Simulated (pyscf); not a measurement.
6 silicon, germanium or tin steps of one kind (hydrogen abstraction, radical): barrier in kcal/mol, from the separated reactants or the lowest minimum found. PySCF, gas phase, ωB97X-D3(BJ)/def2-SVP geometries. Functionals in def2-TZVP; the last column is ωB97M-D3(BJ)/def2-TZVP. Rows were drawn at random from the steps of this kind and element class whose saddle was verified and whose references are stable.

```csv
step,PBE,r²SCAN,PBE0-D3(BJ),ωB97M-D3(BJ)
`[NH2][SiH]([NH2])[I]` + `[NH]` [triplet] → `[NH2][Si]([NH2])[I]` [doublet] + `[NH2]` [doublet],-2.5,1.8,3.4,9.1
`[GeH4]` + `[O]` [triplet] → `[GeH3]` [doublet] + `[OH]` [doublet],-8.8,-4.7,-1.6,1.8
`[OH][SiH][OH]` [doublet] + `[NH2]` [doublet] → `[OH][SiH2][OH]` + `[NH]` [triplet],7.9,9.0,9.3,10.3
`[N][Si]([OH])([OH])[OH]` [triplet] + `[CH3][NH][CH3]` → `[NH][Si]([OH])([OH])[OH]` [doublet] + `[CH3][N][CH3]` [doublet],-6.1,-5.8,-1.6,4.4
`[OH]` [doublet] + `[O][Si]([OH])([OH])[OH]` [doublet] -> `[O]` [triplet] + `[OH][Si]([OH])([OH])[OH]`,-14.1,-8.9,-5.3,-1.9
`[NH2][SiH][NH2]` [doublet] + `[NH2]` [doublet] → `[NH2][SiH2][NH2]` + `[NH]` [triplet],6.8,8.1,8.7,9.7
```

Differences from the last column (kcal/mol): PBE: mean -8.4, median -10.6, mean size 8.4, lower in 6 of 6; r²SCAN: mean -5.6, median -6.8, mean size 5.6, lower in 6 of 6; PBE0-D3(BJ): mean -3.4, median -3.4, mean size 3.4, lower in 6 of 6. PBE is closest for row 3 (2.5 kcal/mol apart) and farthest for row 5 (12.2 kcal/mol). PBE, r²SCAN and M06-2X carry no added dispersion term. The last column is a level with limits of its own. Each barrier is that of the saddle found. Left out: the spin-orbit lowering of OH, O. Elements up to Kr have no core potential and no relativistic terms here. Elements past Kr carry the def2 core potentials, without spin-orbit coupling.
